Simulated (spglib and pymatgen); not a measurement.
# Nd2MgGe2 in P4/mbm

```cif
data_Ge4Mg2Nd4
_chemical_formula_sum 'Nd4 Mg2 Ge4'
_space_group_name_H-M_alt 'P4/mbm'
_space_group_IT_number 127
_space_group_name_Hall '-P 4 2ab'
_cell_length_a 7.46109
_cell_length_b 7.46109
_cell_length_c 4.38900
_cell_angle_alpha 90.000
_cell_angle_beta 90.000
_cell_angle_gamma 90.000
loop_
_atom_site_label
_atom_site_type_symbol
_atom_site_symmetry_multiplicity
_atom_site_Wyckoff_symbol
_atom_site_fract_x
_atom_site_fract_y
_atom_site_fract_z
_atom_site_occupancy
Nd1 Nd 4 h 0.17899 0.32101 0.50000 1
Mg1 Mg 2 a 0.00000 0.00000 0.00000 1
Ge1 Ge 4 g 0.38012 0.11988 0.00000 1
```

Problem. How many optical modes are there at Γ, of which symmetry, and which show in IR and Raman spectra?

Solution. Point group 4/mmm, 10 atoms in the primitive cell, 30 modes. Γ = 2A1g + 2A2g + 2B1g + 2B2g + 2Eg + A1u + 3A2u + 2B1u + 6Eu. Acoustic: A2u + Eu. IR active: 2A2u + 5Eu. Raman active: 2A1g + 2B1g + 2B2g + 2Eg. Silent: 2A2g + A1u + 2B1u. (Labels as in phonopy's character tables, standard setting.)

Problem. Can this crystal be polar, piezoelectric or chiral, and how many independent tensor components has it?

Solution. 
```
Property                                                                               Result
------------------------  -------------------------------------------------------------------
Point group                                                                             4/mmm
Centre of inversion                                                                       yes
Chiral (Sohncke) group                                                                     no
Spontaneous polarisation                                                            forbidden
Dielectric tensor                                       2 independent; non-zero ε11, ε22, ε33
Piezoelectric tensor                                                                 all zero
Elastic tensor            6 independent; non-zero C11, C12, C13, C22, C23, C33, C44, C55, C66
```

(Cartesian frame: a along x, b in the xy plane; Voigt indices.)

Structure: Materials Project mp-977548, relaxed with DFT. Analysis: spglib and pymatgen, 0.01 Å.
